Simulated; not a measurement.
# ZrSnO3 in Imma, a phase reached by a soft mode: following an unstable mode, part 2 of 2

Which phase does ZrSnO3 in Imma, a phase reached by a soft mode fall into along its unstable mode, and how much energy does it gain?

DFT PBEsol, scalar-relativistic, plane waves, PAW; PAW set soft_1.

So far. Step 5 (Energy along the mode, all amplitudes (two of the runs …): The lowest of the steps tried is at 0.32 Å, 16.0 meV/atom below the parent; the bottom of the well need not coincide with a step. Step 7 (The new phase in its own primitive cell): The largest force component left is 0.70 meV/Å and the pressure is 0.000 GPa, within the tolerances set. The cell now holds 14.17 Å³/atom.

The structure was built from a prototype and need not be the compound's stable phase.

### Step 8. Modes of the new phase

A relaxed structure may still be a saddle point, so its zone-centre modes are computed. The response to a homogeneous field gives the Born charges and the dielectric tensor.

File input.yaml:

```yaml
crystal:
  lattice:
    - [-4.0286273752, 2.9747140484, 2.9565524677]
    - [4.0286273752, -2.9747140484, 2.9565524677]
    - [4.0286273752, 2.9747140484, -2.9565524677]
  atoms:
    - { symbol: Sn, position: [0.0332845768, 0.809697997, 0.7235865798] }
    - { symbol: Sn, position: [0.0861114172, 0.309697997, 0.2764134202] }
    - { symbol: Zr, position: [0.4984302633, 0.4984302633, 0.0] }
    - { symbol: Zr, position: [0.4984302633, 0.9984302633, 0.5] }
    - { symbol: O, position: [0.4743786109, 0.1768789993, 0.7974996116] }
    - { symbol: O, position: [0.3793793876, 0.6768789993, 0.2025003884] }
    - { symbol: O, position: [0.4339826667, 0.2402618966, 0.2704170166] }
    - { symbol: O, position: [0.4339826667, 0.6635656501, 0.6937207701] }
    - { symbol: O, position: [0.96984488, 0.1635656501, 0.7295829834] }
    - { symbol: O, position: [0.96984488, 0.7402618966, 0.3062792299] }
kpoints:
  mp_grid: { grid: [8, 8, 8] }
hamiltonian:
  xc: pbesol
  pseudopotentials: { kind: paw, paw: { folder: soft_1 }, xc_functional: pbe }
scf:
  occupations: { method: fixed }
output:
  eigenvalues: true
phonons:
  method: dfpt
  dielectric: true
  rigid_motions: translations
```

Started as:

```bash
$ dft run input.yaml --threads 8 --pin off --max-ram 16384MiB --backend cpu --events-out ev --progress --plain --runs-dir out
```

The job ended after 5.1 min (8 threads of Intel Xeon 6975P-C (Granite Rapids), shared host; peak memory 7.6 GiB; 36 min of CPU time).

This step gave:

```yaml
sum_rule_residual_before_enforcement: 2.17e-4 eV/Å²
miss_of_the_charge_sum_rule: 0.01381 e
estimated_error_of_the_dielectric_tensor: 0.02825
estimated_error_of_the_born_charges: 0.02732 e
point_group: mm2
highest_optical_mode_at_the_zone_centre_no_lo_to_term: 759.2 cm⁻¹
lowest_optical_zone_centre_mode: 76.12 cm⁻¹
mean_high_frequency_dielectric_constant: 6.243
largest_born_charge_third_of_the_trace: 5.749 e
mean_static_dielectric_constant: 44.03
top_of_the_zone_centre_spectrum_with_the_field: 759.2 cm⁻¹
```

Without the LO-TO term. Patterns of degenerate modes are one choice out of their space. Modes at Γ, with each element's share of the kinetic energy:

```
mode  frequency (cm⁻¹)  symmetry  Sn %  Zr %  O %
   1               0.0  acoustic    46    35   19
   2               0.0  acoustic    46    35   19
   3               0.0  acoustic    46    35   19
   4              76.1        A2    85    10    5
   5              76.4        B1    39    15   47
   6              89.3        A1    96     0    4
   7              90.1        B2    66    11   23
   8             150.9        B2    59    20   20
   9             163.1        A1    21     9   71
  10             177.2        B1     8    36   56
  11             185.3        A1    28    42   30
  12             199.0        B2    14     5   81
  13             220.1        B2     4    41   56
  14             223.7        B1     1    39   60
  15             237.0        A2     1    51   48
  16             246.8        B1     6    58   36
  17             268.6        A2    13    32   55
  18             269.0        B2     1     5   94
  19             288.2        A1     6     9   85
  20             310.0        A2     0     2   98
  21             312.6        B2     7    79   14
  22             324.6        A1     0     1   99
  23             339.4        A1     3     3   95
  24             389.3        B2     3     0   96
  25             484.5        B2     0     4   96
  26             504.3        B1     0     7   93
  27             525.6        A1     0     3   97
  28             531.3        A2     0     6   94
  29             543.0        B1     0    10   90
  30             759.2        A2     0     0  100
```

Displacements in mode 4 (76.1 cm⁻¹), the largest set to 1:
```
Sn1 -1.00  0.00  0.00
Sn2  1.00  0.00  0.00
Zr3  0.00  0.00 -0.39
Zr4  0.00  0.00  0.39
O5  -0.11  0.00  0.00
O6   0.11  0.00  0.00
O7   0.41  0.07  0.15
O8   0.41 -0.07 -0.15
O9  -0.41 -0.07  0.15
O10 -0.41  0.07 -0.15
```

Displacements in mode 5 (76.4 cm⁻¹), the largest set to 1:
```
Sn1  0.63  0.00  0.00
Sn2  0.63  0.00  0.00
Zr3 -0.38  0.24  0.00
Zr4 -0.38 -0.24  0.00
O5  -0.55  0.00  0.00
O6  -0.55  0.00  0.00
O7  -1.00 -0.63 -0.50
O8  -1.00  0.63  0.50
O9  -1.00 -0.63  0.50
O10 -1.00  0.63 -0.50
```

Optical modes at the zone centre, without and with the macroscopic field of the longitudinal modes; each column is sorted by frequency, so a row need not hold one and the same mode. Modes with and without the field, by row:

| rank among optical modes | no field (cm⁻¹) | q along (1, 0, 0) (cm⁻¹) | q along (0, 1, 0) (cm⁻¹) | q along (0, 0, 1) (cm⁻¹) |
| --- | --- | --- | --- | --- |
| 1 | 76.1 | 76.1 | 76.1 | 76.1 |
| 2 | 76.4 | 89.3 | 76.4 | 76.4 |
| 3 | 89.3 | 90.1 | 89.3 | 90.1 |
| 4 | 90.1 | 117.4 | 99.7 | 91 |
| 5 | 150.9 | 150.9 | 157.5 | 150.9 |
| 6 | 163.1 | 163.1 | 163.1 | 170.3 |
| 7 | 177.2 | 180.9 | 177.2 | 177.2 |
| 8 | 185.3 | 185.3 | 185.3 | 191.1 |
| 9 | 199 | 199 | 199.5 | 199 |
| 10 | 220.1 | 220.1 | 223.7 | 220.1 |
| 11 | 223.7 | 237 | 237 | 223.7 |
| 12 | 237 | 241.9 | 242.2 | 237 |
| 13 | 246.8 | 268.6 | 246.8 | 246.8 |
| 14 | 268.6 | 269 | 268.6 | 268.6 |
| 15 | 269 | 288.2 | 288.2 | 269 |
| 16 | 288.2 | 310 | 309.5 | 310 |
| 17 | 310 | 312.6 | 310 | 312.6 |
| 18 | 312.6 | 324.6 | 324.6 | 315.1 |
| 19 | 324.6 | 339.4 | 339.4 | 325.5 |
| 20 | 339.4 | 378 | 374.9 | 389.3 |
| 21 | 389.3 | 389.3 | 390.5 | 460 |
| 22 | 484.5 | 484.5 | 504.3 | 484.5 |
| 23 | 504.3 | 525.6 | 525.6 | 504.3 |
| 24 | 525.6 | 531.3 | 531.3 | 531.3 |
| 25 | 531.3 | 541.6 | 543 | 543 |
| 26 | 543 | 656.9 | 654.7 | 624 |
| 27 | 759.2 | 759.2 | 759.2 | 759.2 |

Born charge (rows field, columns displacement) (e), principal values of the symmetric part by kind of site:

```
atom  atoms with these values    low  middle   high   mean
 Sn1                        2   3.06    3.10   3.62   3.26
 Zr3                        2   5.28    5.32   6.65   5.75
  O5                        2  -4.37   -2.80  -1.75  -2.97
  O7                        4  -4.39   -2.70  -1.96  -3.02
```

In full for O7:

```
-2.59  0.56  0.09
 0.51 -3.60  1.03
-0.02  0.96 -2.86
```

High-frequency dielectric tensor:

```
6.49 0.00 0.00
0.00 6.30 0.00
0.00 0.00 5.94
```

Static dielectric tensor (ions relaxed, fixed cell):

```
74.12  0.00  0.00
 0.00 35.73  0.00
 0.00  0.00 22.24
```

Transverse modes. Infrared lines, with heights relative to the strongest:

```csv
position (cm⁻¹),lines merged,relative intensity
76,2,41
89,1,1.1
90,1,9.3
151,1,11
163,1,11
177,1,8.8
185,1,5.7
199,1,2.2
220,1,63
224,1,100
237,1,0.0
247,1,27
269,2,70
288,1,86
310,1,0.0
313,1,5.8
325,1,2.6
339,1,64
389,1,0.4
484,1,99
504,1,88
526,1,36
531,1,0.0
543,1,3.2
759,1,0.0
```

Before it was imposed, the acoustic sum rule was missed by 2.2e-4 eV/Å² and the charge sum rule by 0.014 e. Small misses are needed for a sound result but don't prove that mesh and cutoff are converged. The lowest optical mode is real, 76.1 cm⁻¹.

### Step 9. The phases reached

The phases reached along the modes that were followed are set side by side.

Energies are those of the first relaxation, on the mesh of the frozen mode; space group, volume and gap are those of the last relaxation. Phases, by row:

| mode frozen in | space group | energy from parent (meV/atom) | volume (Å³/atom) | gap on mesh (eV) | lowest zone-centre optical mode (cm⁻¹) | largest shift (Å) |
| --- | --- | --- | --- | --- | --- | --- |
| parent | Imma | 0 | 13.79 | 1.302 | – | – |
| q = (0, 0, 0), 121i cm⁻¹ | Ima2 | -52.16 | 14.17 | 2.372 | 76.1 | 0.5 |

### Step 10. Outcome

```
unstable mode of the parent                                                      : q = (0, 0, 0), 121i cm⁻¹
depth at the lowest point sampled                                                : 16.0 meV/atom
largest atomic shift at that point                                               : 0.32 Å
space group reached (within 0.01 Å)                                              : Ima2
energy gained over the parent (first relaxation, on the mesh of the frozen mode) : 52.2 meV/atom
volume per atom, phase reached                                                   : 14.2 Å³
gap on the k-mesh, phase reached                                                 : 2.37 eV
lowest optical zone-centre mode, phase reached                                   : 76.1 cm⁻¹
highest optical mode at the zone centre (no LO-TO term), phase reached           : 759 cm⁻¹
```

In words: Along this mode the structure falls into Ima2, 52.2 meV/atom below the parent. At the parent's cell the well is 16.04 meV/atom deep on the steps tried, with its lowest point at a shift of 0.32 Å. Relaxing atoms and cell changes the gain by +36.12 meV/atom against the lowest step (energies at zero smearing). Most of the total comes from this relaxation. The new phase has no imaginary mode at the zone centre of its cell; other wavevectors were not checked. Each path keeps the symmetry of its pattern, so a lower phase may lie along a pattern not tried. Spin-orbit coupling is left out, which can matter for the heavy elements here. The PAW files were made for PBE and serve the other functionals too. The starting cell was built on a prototype and not taken from a measurement, so the phase need not exist.

[Logs are printed without paths, hosts, clocks, repeated set-up lines and the standing remarks that a program may print on its own settings, such as how far it seeks lower states.]

[Hosts, paths, dates, database ids (printed as entryN), source tags and the programs' standing remarks are cut or masked in the printed files.]
